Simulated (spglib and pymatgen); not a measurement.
# Ti₃(SeS₂)₂ in P3m1

Space group P3m1 (No. 156); a = 3.4649 Å, b = 3.4649 Å, c = 18.2812 Å, α = 90.00°, β = 90.00°, γ = 120.00°

| atom | site | symmetry | x | y | z |
|---|---|---|---|---|---|
| Ti | 1c | 3m. | 0.6667 | 0.3333 | 0.0068 |
| Ti | 1c | 3m. | 0.6667 | 0.3333 | 0.3319 |
| Ti | 1c | 3m. | 0.6667 | 0.3333 | 0.6708 |
| Se | 1b | 3m. | 0.3333 | 0.6667 | 0.5834 |
| Se | 1b | 3m. | 0.3333 | 0.6667 | 0.9191 |
| S | 1a | 3m. | 0.0000 | 0.0000 | 0.0800 |
| S | 1a | 3m. | 0.0000 | 0.0000 | 0.4078 |
| S | 1a | 3m. | 0.0000 | 0.0000 | 0.7443 |
| S | 1b | 3m. | 0.3333 | 0.6667 | 0.2559 |

Question: How many optical modes are there at Γ, of which symmetry, and which show in IR and Raman spectra?

Answer: Point group 3m, 9 atoms in the primitive cell, 27 modes. Γ = 9A1 + 9E. Acoustic: A1 + E. IR active: 8A1 + 8E. Raman active: 8A1 + 8E. Silent: none. (Labels as in phonopy's character tables, standard setting.)

Structure: Materials Project mp-1217140, relaxed with DFT. Analysis: spglib and pymatgen, 0.01 Å.
